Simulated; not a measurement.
**Short convergence ladders for Al3Sc (P4mm, 4 atoms in the cell)**

```
Al3Sc
1.0
    4.08770     0.00000     0.00000
    0.00000     4.08770     0.00000
    0.00000     0.00000     4.08770
Sc Al
1 3
Direct
  0.00000   0.00000   0.01223
  0.00000   0.50000   0.50000
  0.50000   0.00000   0.50000
  0.50000   0.50000   0.00000
```

Base method: PBE, PAW files (plane waves).

Base settings: basis.ecutwfc = 30.9 Ry; kpoints.mp_grid.grid = 8 8 8; hamiltonian.xc = pbe; hamiltonian.pseudopotentials = {kind: paw} (the program's default PAW files); scf.occupations.method = fermi_dirac; scf.occupations.width = 0.0073 Ry.

The count of work is k-points × plane waves × bands × iterations; it is no time. 

**The k-point mesh at a smearing width of 0.05 eV**

In this ladder: scf.occupations.width = 0.0037 Ry.

The second cell is the first with its lattice scaled by 0.98.

| kpoints.mp_grid.grid | free energy less the last step's (meV/atom) | energy of the compressed cell less the first (meV/atom) | pressure (GPa) | largest difference of a force vector from the last step's (eV/Å) | count of work / last |
|---|---|---|---|---|---|
| 3 3 3 | 42.48 | 26.68 | 1.26 | 0.012 | 0.011 |
| 4 4 4 | 29.60 | 27.03 | 1.44 | 0.005 | 0.033 |
| 5 5 5 | -2.93 | 25.82 | 1.13 | 0.011 | 0.033 |
| 6 6 6 | 2.80 | 25.92 | 1.17 | 0.003 | 0.073 |
| 7 7 7 | -0.37 | 26.19 | 1.18 | 0.002 | 0.073 |
| 9 9 9 | 1.47 | 26.59 | 1.26 | 0.000 | 0.14 |
| 11 11 11 | -0.45 | 26.35 | 1.22 | 0.000 | 0.23 |
| 16 16 16 | -0.14 | 26.41 | 1.23 | 0.000 | 0.74 |
| 19 19 19 | 0.00 | 26.42 | 1.23 | 0.000 | 1.0 |

Coarsest kpoints.mp_grid.grid that holds the forces within 0.01 eV/Å of the last step, with all finer ones: 6 6 6, at 0.073 of the last step's count of work; the step before is off by 0.011 eV/Å.

Coarsest kpoints.mp_grid.grid that holds the energy of the compressed cell less the first within 0.2 meV/atom of the last step, with all finer ones: 9 9 9, at 0.14 of the last step's count of work; the step before is off by 0.23 meV/atom.

Coarsest kpoints.mp_grid.grid that holds the free energy within 1 meV/atom of the last step, with all finer ones: 11 11 11, at 0.23 of the last step's count of work; the step before is off by 1.5 meV/atom.

The energy difference between the two cells stays within 1 meV/atom of the last step's from 3 3 3 on, the total only from 11 11 11 on: much of the error is common to both cells and cancels.

**The width of Gaussian smearing**

In this ladder: kpoints.mp_grid.grid = 13 13 13; scf.occupations.method = gaussian.

Narrow widths need finer meshes than wide ones, so the last steps can hold mesh noise.

| scf.occupations.width | free energy less the last step's (meV/atom) | energy extrapolated to zero width less the last step's (meV/atom) |
|---|---|---|
| 0.0735 Ry | -89.90 | 8.92 |
| 0.0367 Ry | -20.39 | 0.73 |
| 0.022 Ry | -7.03 | 0.15 |
| 0.0147 Ry | -2.98 | 0.13 |
| 0.0073 Ry | -0.53 | 0.07 |
| 0.0037 Ry | 0.00 | 0.00 |

Widest scf.occupations.width that holds the energy extrapolated to zero width within 1 meV/atom of the last step, with all finer ones: 0.0367 Ry; the step before is off by 8.9 meV/atom.

Widest scf.occupations.width that holds the free energy within 2 meV/atom of the last step, with all finer ones: 0.0073 Ry; the step before is off by 3.0 meV/atom.

The extrapolation to zero width removes most of the smearing's effect on the energy.

**The mesh under tetrahedron occupations**

In this ladder: scf.occupations.method = tetrahedron; scf.occupations.width = default.

| kpoints.mp_grid.grid | free energy less the last step's (meV/atom) | pressure (GPa) | count of work / last |
|---|---|---|---|
| 4 4 4 | -13.42 | 1.27 | 0.035 |
| 5 5 5 | -3.84 | 1.24 | 0.033 |
| 7 7 7 | -0.83 | 1.15 | 0.073 |
| 8 8 8 | -0.95 | 1.22 | 0.14 |
| 10 10 10 | -0.20 | 1.19 | 0.23 |
| 12 12 12 | -0.18 | 1.20 | 0.36 |
| 15 15 15 | -0.07 | 1.21 | 0.52 |
| 19 19 19 | 0.00 | 1.21 | 1.0 |

Coarsest kpoints.mp_grid.grid that holds the free energy within 0.5 meV/atom of the last step, with all finer ones: 10 10 10, at 0.23 of the last step's count of work; the step before is off by 0.95 meV/atom.

Coarsest kpoints.mp_grid.grid that holds the pressure within 0.05 GPa of the last step, with all finer ones: 8 8 8, at 0.14 of the last step's count of work; the step before is off by 0.06 GPa.

On the base run: the starting cell has typed, rounded lattice constants, without a prior relaxation at this level. Its lattice was rescaled by up to half a per cent. One atom was moved a little off its site on purpose. The program's pressure includes its estimate of the finite-basis (Pulay) stress.

Keys are those of the program.
